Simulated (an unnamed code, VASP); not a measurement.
# ZrSi2AsP5 (ZrSi2P4 under honeycomb PAs, AA): VASP beside the unnamed code, part 2 of 2

Wanted: the spread between two codes on one cell, functional and k mesh. Of the first pair: The structure shown is the start of the unnamed-code relaxation below; VASP solves that cell, so the two are compared at the walk's first step.

VASP 6.6.1 and the unnamed code.

So far: The starting structure; the unnamed code: relaxation, PBE with D3(BJ); VASP: single point, PBE with D3(BJ), start cell, pair 1.

### 4. Comparison

Known differences besides the potentials themselves: the unnamed code cuts the interaction across the vacuum, VASP repeats the sheet with a dipole correction (LDIPOL); the data sets hold 60 valence electrons in the unnamed code (on its default PAW (the set named soft_2) files) and 50 in VASP; the cutoff is 420 eV in the unnamed code and 400 eV in VASP. Total energies have different zeros and are not compared.

Forces (eV/Å; atoms numbered as in POSCAR):

```tsv
atom	unnamed code x, y, z	VASP x, y, z
P1	0.000, 0.000, -3.701	0.000, 0.000, -3.695
P2	0.000, 0.000, 2.628	0.000, 0.000, 2.605
P3	0.000, 0.000, -2.614	0.000, 0.000, -2.590
P4	0.000, 0.000, 3.675	0.000, 0.000, 3.668
P5	0.000, 0.000, -0.173	0.000, 0.000, -0.143
Si6	0.000, 0.000, 1.466	0.000, 0.000, 1.480
Si7	0.000, 0.000, -1.428	0.000, 0.000, -1.443
Zr8	0.000, 0.000, 0.025	0.000, 0.000, 0.025
As9	0.000, 0.000, 0.122	0.000, 0.000, 0.093
```

The forces differ by 11 meV/Å r.m.s., which is 0.9 % of the r.m.s. force of 1.290 eV/Å (both taken over all components). Where the cell holds vacuum, a pressure given here is an average over it and none of the material.

### 5. The unnamed code: relaxation, PBE with D3(BJ)

This run makes the geometry at which the two programs are then compared.

The structure compared here is the end of the unnamed-code relaxation.

This is the run of step 2 again, met here at its other cell.

### 6. VASP: single point, PBE with D3(BJ), relaxed cell, pair 2

The same cell, functional, mesh and smearing now go to VASP, with its own data sets.

INCAR

```
SYSTEM = ZrSi2AsP5
PREC = Accurate
ENCUT = 400
EDIFF = 1E-06
NELM = 120
ISMEAR = -1
SIGMA = 0.05
LREAL = .FALSE.
ALGO = Normal
GGA = PE
IVDW = 12
NBANDS = 34
LASPH = .TRUE.
LORBIT = 11
LWAVE = .FALSE.
LCHARG = .FALSE.
ISIF = 2
LDIPOL = .TRUE.
IDIPOL = 3
DIPOL = 0.5 0.5 0.283
LVHAR = .TRUE.
GGA_COMPAT = .FALSE.
NELMDL = -8
KPAR = 2
```

POSCAR

```
ZrSi2AsP5
1.0
    3.5834530159      0.0000000000      0.0000000000
   -1.7917265079      3.1033613450      0.0000000000
    0.0000000000      0.0000000000     50.4150581064
P Si Zr As
5 2 1 1
Direct
    0.0000000000      0.0000000000      0.1552703378
    0.3333333333      0.6666666667      0.2188905908
    0.3333333333      0.6666666667      0.2805237905
    0.0000000000      0.0000000000      0.3436825978
    0.3333333333      0.6666666667      0.4126088420
    0.3333333333      0.6666666667      0.1746647213
    0.3333333333      0.6666666667      0.3239928344
    0.0000000000      0.0000000000      0.2494053071
    0.6666666667      0.3333333333      0.3878470600
```

KPOINTS

```
Automatic mesh
0
Gamma
9 9 1
0 0 0
```

The projector-augmented-wave data sets are P, Si, Zr_sv and As (PBE family, release 64).

Command:

```sh
$ mpirun -np 2 vasp_std
```

Numbers of over 12 decimals in the logs are rounded to 6 here.

Log:

```text
[banner, memory and clock lines left out]
running    2 mpi-ranks, on    1 nodes
[...]
LDA part: xc-table for (Slater+PW92), standard interpolation
 [... a notice as in an earlier step ...]

 POSCAR, INCAR and KPOINTS ok, starting setup
[...]
entering main loop
       N       E                     dE             d eps       ncg     rms          rms(c)
DAV:   1     0.311548564145E+03    0.31155E+03   -0.16698E+04   944   0.898E+02
DAV:   2    -0.191469549258E+02   -0.33070E+03   -0.32186E+03  1132   0.214E+02
DAV:   3    -0.533261007701E+02   -0.34179E+02   -0.33810E+02  1094   0.671E+01
DAV:   4    -0.554451766039E+02   -0.21191E+01   -0.21084E+01  1408   0.148E+01
[...]
DAV:  31    -0.532615178723E+02   -0.39326E-04   -0.17653E-04  1112   0.652E-02    0.788E-02
DAV:  32    -0.532615372319E+02   -0.19360E-04   -0.67502E-05   998   0.299E-02    0.490E-02
DAV:  33    -0.532615368526E+02    0.37935E-06   -0.37136E-06  1040   0.914E-03
   1 F= -.56406364E+02 E0= -.56398839E+02  d E =-.150507E-01
```

OUTCAR, selected parts (step 6):

```text
 Edisp (eV)   -3.14483

  Total      -0.06013    -0.06013    -0.15760    -0.00000     0.00000    -0.00000
  in kB      -0.17185    -0.17185    -0.45038    -0.00000     0.00000    -0.00000
  external pressure =       -0.26 kB  Pullay stress =        0.00 kB

 POSITION                                       TOTAL-FORCE (eV/Angst)
 -----------------------------------------------------------------------------------
      0.00000      0.00000      7.82796        -0.000000      0.000000      0.015671
     -0.00000      2.06891     11.03538        -0.000000      0.000000     -0.031947
     -0.00000      2.06891     14.14262         0.000000      0.000000      0.020174
      0.00000      0.00000     17.32678        -0.000000     -0.000000     -0.018187
     -0.00000      2.06891     20.80170         0.000000      0.000000      0.021135
     -0.00000      2.06891      8.80573         0.000000     -0.000000      0.006337
     -0.00000      2.06891     16.33412        -0.000000      0.000000      0.003982
      0.00000      0.00000     12.57378        -0.000000     -0.000000      0.004489
      1.79173      1.03445     19.55333        -0.000000      0.000000     -0.021654
 -----------------------------------------------------------------------------------
    total drift:                               -0.000000     -0.000000     -0.000753

  FREE ENERGIE OF THE ION-ELECTRON SYSTEM (eV)
  ---------------------------------------------------
  free  energy   TOTEN  =       -56.4063641344 eV

  energy  without entropy=      -56.3913134533  energy(sigma->0) =      -56.39883879

[... 1 part as in an earlier step ...]

[... 2 further parts left out ...]
[key lines of the parts left out:]
E-fermi :  -1.5364
```

### 7. Side by side

What differs besides the data sets and the points named for the pairs above, as far as they apply: the data sets hold 60 valence electrons in the unnamed code (on its default PAW (the set named soft_2) files) and 50 in VASP. Total energies have different zeros and are not compared.

The largest component of a force difference here is 32 meV/Å. VASP's last cycles still show a density residual of 5e-03, so its state may not be settled. Where the cell holds vacuum, a pressure given here is an average over it and none of the material.

### 8. Results

- r.m.s. force difference (single point, PBE with D3(BJ), start cell, pair 1): 0.86 % of the r.m.s. force
- r.m.s. force difference (single point, PBE with D3(BJ), relaxed cell, pair 2): 11 meV/Å

The r.m.s. force difference is 11 meV/Å (single point, PBE with D3(BJ), relaxed cell, pair 2), within the 12 meV/Å picked in this series as the mark of a large difference. The data sets hold unlike numbers of valence electrons (60 in the unnamed code and 50 in VASP), so part of the differences may come from the potentials. Such differences can come from data sets, numerical settings and the points named under the comparisons, not from the functional's error against experiment.

[Lines on the potential files, build, host, timing and source positions are cut from VASP's logs without a mark.]

[Logs are printed without paths, hosts, clocks, repeated set-up lines and the standing remarks that a program may print on its own settings, such as how far it seeks lower states.]

[Hosts, paths, dates, database ids (printed as entryN), source tags and the programs' standing remarks are cut or masked in the printed files.]

[VASP runs that did not converge can be left out without a line of their own.]
